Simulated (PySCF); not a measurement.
Si(F)2(Br)(Me) (CH3BrF2Si), SMILES C[Si](F)(F)Br.

Geometry optimised at r2SCAN-D4/def2-SVP.

Two levels are set side by side: PBE/def2-TZVP (PySCF) and CAM-B3LYP/def2-TZVP (PySCF). Same geometry, gas phase. Differences are taken from unrounded values.

```
quantity                       PBE
---------------------------  -----
orbital gap (eV)              7.12
highest occupied level (eV)  -7.65
lowest empty level (eV)      -0.53
dipole moment (D)             2.29
mean polarisability (bohr³)   54.8
```

**Question.** These are the PBE values. What does CAM-B3LYP give? (The exact figures need the calculation; the answer reports its results.)

**Answer.** 
```tsv
quantity	CAM-B3LYP	PBE minus CAM-B3LYP
orbital gap (eV)	11.70	-4.58
highest occupied level (eV)	-10.33	2.68
lowest empty level (eV)	1.37	-1.90
dipole moment (D)	2.39	-0.10
mean polarisability (bohr³)	52.1	2.7
```

PBE's occupied levels lie high since its potential decays too fast outside the molecule; exact exchange lowers them and widens the gap. Loosely held outer electrons make PBE densities more polarisable. Differences between two approximate levels are no errors against the true value.

Rough cost on one machine, each run with all the roots and properties that it gave: CAM-B3LYP against PBE within a factor of 2.
